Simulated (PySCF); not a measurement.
Gas-phase reaction: 3 InH + 2 F → InH3 + 2 InF

Method: PySCF energies (xtb for GFN2) plus ideal-gas RRHO corrections (1 bar). † marks an energy on the PBE0/def2-TZVP geometry and frequencies; other levels use their own. MP2 and CCSD(T) freeze the core. Open shells (unrestricted): F (multiplicity 2, electronic degeneracy 6); the rest are closed-shell singlets. GFN2 has no spin-polarisation term. Spin-orbit splitting is ignored; it lowers the true energy and changes the entropy of F. In: scalar-relativistic def2 core potential, no spin-orbit coupling. InH, InH3: computed as isolated molecules; such fragments, hydroxides, amides, oligomers or adducts are transient or little studied in the gas. MP2 isn't extrapolated to the basis-set limit; its ΔH°(298 K) is -984.1 kJ in def2-SVP and -1038.7 kJ in def2-TZVPP. CCSD(T) isn't extrapolated to the basis-set limit; its ΔH°(298 K) is -904.6 kJ in def2-SVP and -965.9 kJ in def2-TZVPP. The harmonic model lacks anharmonicity and excited electronic states, which grow with temperature; levels with a mode under 35 cm⁻¹ are left out.

```csv
level,"ΔE electronic, kJ","ΔH°(298 K), kJ","ΔS°(298 K), J/K","ΔG°(1800 K), kJ"
BLYP/def2-TZVP†,-1009,-994,-242,-547
CCSD(T)/def2-SVP†,-919,-905,-242,-457
GFN2-xTB,-1036,-1022,-239,-581
HF/def2-TZVP†,-709,-694,-242,-247
MP2/def2-SVP†,-999,-984,-242,-537
MP2/def2-TZVPP†,-1053,-1039,-242,-591
PBE/def2-SVP,-1021,-1006,-242,-559
PBE/def2-TZVP†,-1043,-1029,-242,-581
PBE0/def2-SVP†,-960,-945,-242,-498
r2SCAN/def2-TZVP†,-1026,-1012,-242,-564
ωB97X-V/def2-TZVP†,-1022,-1007,-242,-560
```
ΔH° is lowest at MP2/def2-TZVPP† and highest at HF/def2-TZVP†. No reference value is set beside these.
